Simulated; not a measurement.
This concerns the energy of the free C(0001) layer (cell A) over C (diamond, Fd-3m). Reaction: 2 C (diamond) → cell A. The sign is products less reactants. The value is per atom of the right-hand side.

Cell A: a layer of C (graphite, P6₃/mmc), 2 atoms, hexagonal cell of 2.46 Å (5.3 Å²), symmetry P6/mmm, 0.0 Å thick under 16 Å of vacuum, in-plane vectors held at the crystal's; planes from bottom to top: C2, all atoms in one plane; all atoms within 0.5 Å of the crystal's sites, so no reconstruction; spin state with PBE: run without spin, k-point mesh 14×14×1.
```
CELL_PARAMETERS angstrom
      2.46496     0.00000     0.00000
     -1.23248     2.13472     0.00000
      0.00000     0.00000    16.00000
ATOMIC_POSITIONS crystal
  C  0.00000 0.00000 0.50000
  C  0.33333 0.66667 0.50000
```

Reference: C (diamond, Fd-3m), 2 atoms in the cell, k-point mesh 16×16×16 on the run's own vectors. Conventional cell: a = 3.5570 Å, b = 3.5570 Å, c = 3.5570 Å, α = 90.00°, β = 90.00°, γ = 90.00°.

Plane-wave PAW calculations with the program, its PAW set soft_1, cutoff 420 eV, 500 eV for r2SCAN. The structures are at rest with PBE+D3(BJ), within the held lattices; other levels are single points on them. HSE06 runs on coarser k-point meshes, mended by the PBE difference between the two meshes. Neutral cells; Fermi-Dirac smearing of at most 0.05 eV in the solids, energies taken to zero width. The lattices are those relaxed with PBE+D3(BJ), so at other levels the solids can be strained, which adds to the spread. A dispersion term (D3(BJ), or D4 for r2SCAN) was computed beside these levels and is taken off wherever the name lacks it. No zero-point or thermal terms.

### Question
Estimate the value that PBE returns for this input.

### Answer
-137 meV/atom, for 2 C (diamond) → cell A.

### Question
List the value at the remaining levels and say how far they part.

### Answer
```csv
Level,value (meV/atom),less PBE
r2SCAN,-96,41
r2SCAN+D4,-44,93
HSE06,-61,76
```

The levels span 93 meV/atom, from PBE (-137) to r2SCAN+D4 (-44).
